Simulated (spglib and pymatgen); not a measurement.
Simulated powder pattern, Cu Kα1, λ = 1.54056 Å (kinematic, ideal powder, no thermal factors, no anomalous dispersion; the 14 strongest lines at most, above 1 %, up to 2θ = 90°):

```json
[
 {"2θ (°)": "15.31", "I/Imax (%)": "47"},
 {"2θ (°)": "16.78", "I/Imax (%)": "58"},
 {"2θ (°)": "17.96", "I/Imax (%)": "55"},
 {"2θ (°)": "18.10", "I/Imax (%)": "100"},
 {"2θ (°)": "19.51", "I/Imax (%)": "86"},
 {"2θ (°)": "21.16", "I/Imax (%)": "38"},
 {"2θ (°)": "24.75", "I/Imax (%)": "24"},
 {"2θ (°)": "25.29", "I/Imax (%)": "44"},
 {"2θ (°)": "27.00", "I/Imax (%)": "45"},
 {"2θ (°)": "32.82", "I/Imax (%)": "27"},
 {"2θ (°)": "33.71", "I/Imax (%)": "25"},
 {"2θ (°)": "36.76", "I/Imax (%)": "56"},
 {"2θ (°)": "40.63", "I/Imax (%)": "45"},
 {"2θ (°)": "40.71", "I/Imax (%)": "45"}
]
```

**Question.** Pick the candidate that matches the pattern.
A) LiDy(WO4)2, P2/c (No. 13), a = 5.1063 Å, b = 5.9066 Å, c = 10.9837 Å, α = γ = 90.00°, β = 113.04°
B) NaFe(WO4)2, P2/c (No. 13), a = 10.0260 Å, b = 5.8297 Å, c = 5.0778 Å, α = γ = 90.00°, β = 90.92°
C) NaSc(WO4)2, P2/c (No. 13), a = 10.1935 Å, b = 5.8770 Å, c = 5.1529 Å, α = γ = 90.00°, β = 91.44°
D) Na3LiWO5, P-1 (No. 2), a = 5.7189 Å, b = 6.1087 Å, c = 7.6743 Å, α = 76.51°, β = 71.50°, γ = 73.43°

**Answer.** D, Na3LiWO5, P-1 (No. 2), a = 5.7189 Å, b = 6.1087 Å, c = 7.6743 Å, α = 76.51°, β = 71.50°, γ = 73.43°

Other candidates: LiDy(WO4)2, DFT-relaxed, Materials Project mp-1192153; NaSc(WO4)2, DFT-relaxed, Materials Project mp-1210161; NaFe(WO4)2, DFT-relaxed, Materials Project mp-22076.

Structure: Materials Project mp-557309, relaxed with DFT. Analysis: spglib and pymatgen, 0.01 Å.
